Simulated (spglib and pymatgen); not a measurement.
An unreduced description of a crystal follows.

```cif
data_P8S8Tb8
_chemical_formula_sum 'P8 S8 Tb8'
_space_group_name_H-M_alt 'P 1'
_space_group_IT_number 1
_cell_length_a 18.39677
_cell_length_b 16.75805
_cell_length_c 17.60240
_cell_angle_alpha 162.182
_cell_angle_beta 16.899
_cell_angle_gamma 155.633
loop_
_space_group_symop_operation_xyz
  'x, y, z'
loop_
_atom_site_label
_atom_site_type_symbol
_atom_site_fract_x
_atom_site_fract_y
_atom_site_fract_z
_atom_site_occupancy
P1 P 0.47528 0.26142 0.99051 1
P2 P 0.05524 0.26698 0.91055 1
P3 P 0.97528 0.67326 0.89679 1
P4 P 0.05524 0.26142 0.41055 1
P5 P 0.55524 0.66770 0.81683 1
P6 P 0.55524 0.67326 0.31683 1
P7 P 0.97528 0.66770 0.39679 1
P8 P 0.47528 0.26698 0.49051 1
S1 S 0.76526 0.67125 0.41871 1
S2 S 0.76526 0.77248 0.89272 1
S3 S 0.76526 0.14030 0.39272 1
S4 S 0.26526 0.16220 0.41462 1
S5 S 0.26526 0.79438 0.91462 1
S6 S 0.26526 0.26343 0.88863 1
S7 S 0.76526 0.29351 0.91871 1
S8 S 0.26526 0.64117 0.38863 1
Tb1 Tb 0.26526 0.08902 0.88726 1
Tb2 Tb 0.26526 0.33515 0.41834 1
Tb3 Tb 0.26526 0.81284 0.38726 1
Tb4 Tb 0.76526 0.30581 0.38900 1
Tb5 Tb 0.26526 0.62887 0.91834 1
Tb6 Tb 0.76526 0.59953 0.88900 1
Tb7 Tb 0.76526 0.12184 0.92008 1
Tb8 Tb 0.76526 0.84566 0.42008 1
```

**Question.** What is the symmetry of this crystal? Give space group, standard cell and sites.

**Answer.** Orthorhombic, point group mmm, Pearson symbol oP24; the primitive cell holds 24 atoms. Sites, in one of the equivalent choices of origin:

Space group Pnma (No. 62); a = 5.3863 Å, b = 5.3476 Å, c = 16.7581 Å, α = β = γ = 90.00°

| atom | site | symmetry | x | y | z |
|---|---|---|---|---|---|
| Tb | 4c | .m. | 0.0164 | 0.7500 | 0.1381 |
| Tb | 4c | .m. | 0.0147 | 0.2500 | 0.3531 |
| P | 8d | 1 | 0.2969 | 0.0400 | 0.0028 |
| S | 4c | .m. | 0.0150 | 0.7500 | 0.3111 |
| S | 4c | .m. | 0.0110 | 0.2500 | 0.1839 |

The structure is the DFT-relaxed one (GGA, GGA+U or r2SCAN) of Materials Project entry mp-1190952. By spglib and pymatgen, symprec 0.01 Å.
